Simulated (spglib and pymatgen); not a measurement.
The cell below is in an arbitrary setting: basis, origin, orientation and order of atoms are not standard.

```cif
data_CaMn3O12V4
_chemical_formula_sum 'Ca1 Mn3 O12 V4'
_space_group_name_H-M_alt 'P 1'
_space_group_IT_number 1
_cell_length_a 10.65420
_cell_length_b 6.52434
_cell_length_c 10.65420
_cell_angle_alpha 90.000
_cell_angle_beta 120.000
_cell_angle_gamma 35.264
loop_
_space_group_symop_operation_xyz
  'x, y, z'
loop_
_atom_site_label
_atom_site_type_symbol
_atom_site_fract_x
_atom_site_fract_y
_atom_site_fract_z
_atom_site_occupancy
Ca1 Ca 0.60036 0.67668 0.83035 1
Mn1 Mn 0.10036 0.67668 0.83035 1
Mn2 Mn 0.10036 0.67668 0.33035 1
Mn3 Mn 0.60036 0.67668 0.33035 1
O1 O 0.09144 0.69452 0.13095 1
O2 O 0.18964 0.89692 0.72023 1
O3 O 0.39204 0.69452 0.32143 1
O4 O 0.80868 0.65884 0.33927 1
O5 O 0.68072 0.89692 0.02083 1
O6 O 0.10928 0.65884 0.52975 1
O7 O 0.52000 0.45644 0.63987 1
O8 O 0.91880 0.65884 0.63987 1
O9 O 0.49024 0.89692 0.52975 1
O10 O 0.71048 0.45644 0.13095 1
O11 O 0.01108 0.45644 0.94047 1
O12 O 0.28192 0.69452 0.02083 1
V1 V 0.10036 0.17668 0.83035 1
V2 V 0.10036 0.17668 0.33035 1
V3 V 0.60036 0.17668 0.33035 1
V4 V 0.60036 0.17668 0.83035 1
```

Task: Find the space group, the conventional cell and the occupied Wyckoff positions.

Result: Cubic, point group m-3, Pearson symbol cI40; the primitive cell holds 20 atoms. Sites, in one of the equivalent choices of origin:

Space group Im-3 (No. 204); a = b = c = 7.5337 Å, α = β = γ = 90.00°

```json
[
 {"atom": "Ca", "site": "2a", "symmetry": "m-3.", "x": "0.0000", "y": "0.0000", "z": "0.0000"},
 {"atom": "Mn", "site": "6b", "symmetry": "mmm..", "x": "0.0000", "y": "0.0000", "z": "0.5000"},
 {"atom": "V", "site": "8c", "symmetry": ".-3.", "x": "0.2500", "y": "0.2500", "z": "0.2500"},
 {"atom": "O", "site": "24g", "symmetry": "m..", "x": "0.0000", "y": "0.1905", "z": "0.3006"}
]
```

Structure: Materials Project mp-1106307, relaxed with DFT. Analysis: spglib and pymatgen, 0.01 Å.
